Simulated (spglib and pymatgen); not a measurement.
Space group P-3m1 (No. 164); a = b = 4.144 Å, c = 10.914 Å, α = β = 90.00°, γ = 120.00°

```csv
atom,site,symmetry,x,y,z
Ce,2c,3m.,0.0000,0.0000,0.1789
Al,2d,3m.,0.3333,0.6667,0.4141
Si,2d,3m.,0.3333,0.6667,0.0031
Si,2d,3m.,0.6667,0.3333,0.3509
```

All Al atoms are moved by 0.15 Å along [111], the rest is kept.

**Question.** Which space group has the crystal after this change?

**Answer.** Triclinic, point group 1 (order 1, from 12), Pearson symbol aP8. Sites in one of the equivalent settings:

Space group P1 (No. 1); a = b = 4.1445 Å, c = 10.9144 Å, α = β = 90.00°, γ = 120.00°

| atom | site | symmetry | x | y | z |
|---|---|---|---|---|---|
| Ce | 1a | 1 | 0.0000 | 0.0000 | 0.8211 |
| Ce | 1a | 1 | 0.0000 | 0.0000 | 0.1789 |
| Al | 1a | 1 | 0.3462 | 0.6795 | 0.4270 |
| Al | 1a | 1 | 0.6795 | 0.3462 | 0.5987 |
| Si | 1a | 1 | 0.6667 | 0.3333 | 0.9969 |
| Si | 1a | 1 | 0.3333 | 0.6667 | 0.0031 |
| Si | 1a | 1 | 0.6667 | 0.3333 | 0.3509 |
| Si | 1a | 1 | 0.3333 | 0.6667 | 0.6491 |

Coordinates from mp-9400 of the Materials Project (computed, not measured). (spglib and pymatgen; tolerance 0.01 Å.)
